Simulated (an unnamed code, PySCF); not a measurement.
Process, species as SMILES: c1cn[nH]c1 + 7 [H][H] (H2) → 3 C (CH4) + 2 N (NH3)
Each molecule is optimised on its own at B3LYP-D3(BJ)/def2-TZVP (unnamed code).
Geometry of the first species:
```xyz
9

C     -0.7384     0.9406    -0.0018
C     -1.0775    -0.4274     0.0514
N      0.0004    -1.2019     0.0361
N      1.0299    -0.3398    -0.0267
C      0.6375     0.9556    -0.0515
H     -1.3984     1.7901    -0.0037
H     -2.0566    -0.8757     0.0999
H      1.9675    -0.7000    -0.0494
H      1.3452     1.7654    -0.1011
```

Wanted: energy of full hydrogenation (enthalpy at 298 K, with B3LYP-D3(BJ) rigid-rotor harmonic-oscillator terms from PySCF), in kcal/mol. Correlated levels leave the core frozen unless marked. No spin-orbit coupling. Non-relativistic. CBS marks a two-point X^-3 extrapolation of the correlation energy; Hartree-Fock from the larger set.

From measured enthalpies of formation at 298 K: -118.1 kcal/mol (c1cn[nH]c1 42.9, CRC Handbook; [H][H] (H2) 0.0, ATcT 1.112; C (CH4) -17.8, ATcT 1.112; N (NH3) -10.9, ATcT 1.112). It holds spin-orbit effects, which the calculations lack, and core correlation, which the frozen-core levels lack. This is an older compilation, not checked against later work.

```json
[
 {"level": "HF/6-31G*", "program": "unnamed code", "energy of full hydrogenation (kcal/mol)": "-139.7", "error against measurement": "-21.6"},
 {"level": "r2SCAN/def2-TZVPD", "program": "unnamed code", "energy of full hydrogenation (kcal/mol)": "-113.3", "error against measurement": "4.8"},
 {"level": "B3LYP/def2-TZVPD", "program": "unnamed code", "energy of full hydrogenation (kcal/mol)": "-117.1", "error against measurement": "1.0"},
 {"level": "LC-wPBE-D3(BJ)/def2-TZVPD", "program": "unnamed code + dftd3", "energy of full hydrogenation (kcal/mol)": "-124.3", "error against measurement": "-6.2"},
 {"level": "B2PLYP-D3(BJ)/def2-TZVPD", "program": "unnamed code + dftd3", "energy of full hydrogenation (kcal/mol)": "-112.9", "error against measurement": "5.2"},
 {"level": "B2PLYP/def2-TZVPD", "program": "unnamed code", "energy of full hydrogenation (kcal/mol)": "-114.3", "error against measurement": "3.8"},
 {"level": "RI-MP2/CBS(aug-cc-pVTZ,aug-cc-pVQZ)", "program": "unnamed code", "energy of full hydrogenation (kcal/mol)": "-111.2", "error against measurement": "6.9"},
 {"level": "CCSD/aug-cc-pVDZ", "program": "unnamed code", "energy of full hydrogenation (kcal/mol)": "-129.5", "error against measurement": "-11.4"},
 {"level": "CCSD(T)/cc-pVDZ", "program": "unnamed code", "energy of full hydrogenation (kcal/mol)": "-109.9", "error against measurement": "8.2"},
 {"level": "CCSD(T)/CBS(cc-pVTZ,cc-pVQZ)", "program": "unnamed code", "energy of full hydrogenation (kcal/mol)": "-118.4", "error against measurement": "-0.3"}
]
```
